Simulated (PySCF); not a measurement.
Gas-phase reaction: 3 Ga(CH₃)₃ → 3 GaH + 4 CH₃ + CH₃C(CH₃)₂CH₃

Computed with PySCF and rigid-rotor harmonic-oscillator thermochemistry at 1 bar. † marks an energy on the PBE0/def2-TZVP geometry and frequencies. MP2 and CCSD(T) freeze the core. Open shells (unrestricted): CH₃ (multiplicity 2); the rest are closed-shell singlets. B3LYP is the form with VWN-RPA correlation. Ga: all electrons, no relativistic terms. GaH: computed as isolated molecules; such fragments, hydroxides, amides, oligomers or adducts are transient or little studied in the gas. MP2 isn't extrapolated to the basis-set limit. CCSD(T) isn't extrapolated to the basis-set limit.

```
level               ΔH°(298 K), kJ
------------------  --------------
B3LYP/def2-TZVP†               [?]
BLYP/def2-TZVP†                [?]
CCSD(T)/def2-SVP†             1018
HF/def2-TZVP†                  728
M06-2X/def2-TZVP†             1141
MP2/def2-SVP†                 1128
PBE/def2-TZVP†                 [?]
PBE0/def2-SVP†                1105
r2SCAN/def2-TZVP†             1100
ωB97X-V/def2-TZVP†             [?]
```

**Question.** Some entries are withheld; supply them.

**Answer.** 
- B3LYP/def2-TZVP†, ΔH°(298 K), kJ: 1000
- BLYP/def2-TZVP†, ΔH°(298 K), kJ: 967
- PBE/def2-TZVP†, ΔH°(298 K), kJ: 1104
- ωB97X-V/def2-TZVP†, ΔH°(298 K), kJ: 1145
